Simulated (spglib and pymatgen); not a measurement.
Consider the following.

```cif
data_Dy4Ga12Pt
_chemical_formula_sum 'Dy4 Ga12 Pt1'
_space_group_name_H-M_alt 'P 1'
_space_group_IT_number 1
_cell_length_a 7.40026
_cell_length_b 7.40026
_cell_length_c 7.40026
_cell_angle_alpha 109.471
_cell_angle_beta 109.471
_cell_angle_gamma 109.471
loop_
_space_group_symop_operation_xyz
  'x, y, z'
loop_
_atom_site_label
_atom_site_type_symbol
_atom_site_fract_x
_atom_site_fract_y
_atom_site_fract_z
_atom_site_occupancy
Dy1 Dy 0.50000 0.50000 0.50000 1
Dy2 Dy 0.50000 0.00000 0.00000 1
Dy3 Dy 0.00000 0.00000 0.50000 1
Dy4 Dy 0.00000 0.50000 0.00000 1
Ga1 Ga 0.00000 0.29794 0.29794 1
Ga2 Ga 0.00000 0.70206 0.70206 1
Ga3 Ga 0.29794 0.00000 0.29794 1
Ga4 Ga 0.70206 0.00000 0.70206 1
Ga5 Ga 0.29794 0.29794 0.00000 1
Ga6 Ga 0.70206 0.70206 0.00000 1
Ga7 Ga 0.50000 0.75000 0.25000 1
Ga8 Ga 0.50000 0.25000 0.75000 1
Ga9 Ga 0.75000 0.50000 0.25000 1
Ga10 Ga 0.25000 0.50000 0.75000 1
Ga11 Ga 0.25000 0.75000 0.50000 1
Ga12 Ga 0.75000 0.25000 0.50000 1
Pt1 Pt 0.00000 0.00000 0.00000 1
```

Problem. Determine the space group and list the independent atoms.

Solution. Cubic, point group m-3m, Pearson symbol cI34; the primitive cell holds 17 atoms. Sites, in one of the equivalent choices of origin:

Space group Im-3m (No. 229); a = b = c = 8.5451 Å, α = β = γ = 90.00°

```json
[
 {"atom": "Dy", "site": "8c", "symmetry": ".-3m", "x": "0.2500", "y": "0.2500", "z": "0.2500"},
 {"atom": "Ga", "site": "12e", "symmetry": "4m.m", "x": "0.0000", "y": "0.0000", "z": "0.2979"},
 {"atom": "Ga", "site": "12d", "symmetry": "-4m.2", "x": "0.0000", "y": "0.2500", "z": "0.5000"},
 {"atom": "Pt", "site": "2a", "symmetry": "m-3m", "x": "0.0000", "y": "0.0000", "z": "0.0000"}
]
```

Coordinates from mp-1212792 of the Materials Project (computed, not measured). By spglib and pymatgen, symprec 0.01 Å.
